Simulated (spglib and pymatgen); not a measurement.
Space group Fm-3m (No. 225); a = 6.119 Å, b = 6.119 Å, c = 6.119 Å, α = 90.00°, β = 90.00°, γ = 90.00°

```
atom  site  symmetry       x       y       z
----  ----  --------  ------  ------  ------
Tm      4b      m-3m  0.5000  0.5000  0.5000
Sb      4a      m-3m  0.0000  0.0000  0.0000
```

**Question.** What layers does a cut along (111) meet, and what is the surface unit cell?

**Answer.** Surface mesh 4.327 Å × 4.327 Å, angle 120.0°, area 16.21 Å². The stacking repeats (up to a lateral shift) every 3.533 Å. Layers (atoms within 0.1 Å grouped), per mesh:

```csv
layer,height (Å),atoms,gap to next (Å)
1,0.00,Sb,1.77
2,1.77,Tm,1.77
```

The structure is the DFT-relaxed one (GGA, GGA+U or r2SCAN) of Materials Project entry mp-2520. Analysis: spglib and pymatgen, 0.01 Å.
